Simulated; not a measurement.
Reaction (SMILES): CC(C)C=O → C[CH]C + [CH]=O (the C-C bond at the site shown breaks; other sites are not compared here)
Geometries: B3LYP-D3(BJ)/def2-TZVP minima from the program, one conformer each, not searched for the lowest.

Wanted: bond dissociation energy (electronic energy difference), in eV. Correlated levels leave the core frozen unless marked. UHF or UKS for open shells. No spin-orbit coupling. No relativistic terms. Basis-set limits of correlation are two-point, X^-3; Hartree-Fock from the larger set. [CCSD(T)-MP2]/basis is that difference in the basis named.

```tsv
level	program	bond dissociation energy (eV)
HF/6-31G*	unnamed code	2.82
B3LYP-D3(BJ)/def2-TZVPD	unnamed code + dftd3	3.54
r2SCAN0-D4/def2-TZVPD	unnamed code + dftd4	3.50
r2SCAN0/def2-TZVPD	unnamed code	3.47
```

Problem. Estimate the value at RI-MP2/CBS(cc-pVTZ,cc-pVQZ)+[CCSD(T)-MP2]/cc-pVTZ as computed with an electronic-structure code.

Solution. 3.84 eV
